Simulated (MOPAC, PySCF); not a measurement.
Constitutional and geometric isomers with formula C2H2Cl2. Isolated molecules, 0 K electronic values unless said otherwise. Strings in code marks are SMILES.

Quantity: electronic energy of isomers of C2H2Cl2 relative to `Cl/C=C\Cl`, in kcal/mol. Semi-empirical values (MOPAC) are differences of heats of formation.

Level 1: PBE-D3(BJ)/def2-TZVP // r2SCAN-D4/def2-TZVP (PySCF)
Level 2: B3LYP/3-21G // r2SCAN-D4/def2-TZVP (PySCF)
Level 3: frozen-core MP2/6-31G* // r2SCAN-D4/def2-TZVP (PySCF)
Level 4: PM7 // r2SCAN-D4/def2-TZVP (MOPAC)

```tsv
species	level 1	level 2	level 3	level 4
`C=C(Cl)Cl`	1.21	0.76	1.55	0.00
`Cl/C=C/Cl`	0.67	-0.55	0.45	-0.52
```
